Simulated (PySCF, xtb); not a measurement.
Mg4, SMILES [Mg]12[Mg]3[Mg]1[Mg]23 (connectivity only; charge and spin as stated), neutral, multiplicity 1.

Harmonic wavenumbers (cm⁻¹) from GFN2-xTB (xtb) at its own minimum, in rising order: 123, 123, 176, 177, 177, 211.

**Question.** What does PBE-D3(BJ)/def2-TZVP run with PySCF give at its own minimum? (Estimate from the structure and the level; the computed values follow.)

**Answer.** 148, 148, 174, 174, 174, 199. Paired by order, the mean absolute difference is 11 cm⁻¹ and the zero-point energies are 1.4 and 1.5 kcal/mol.
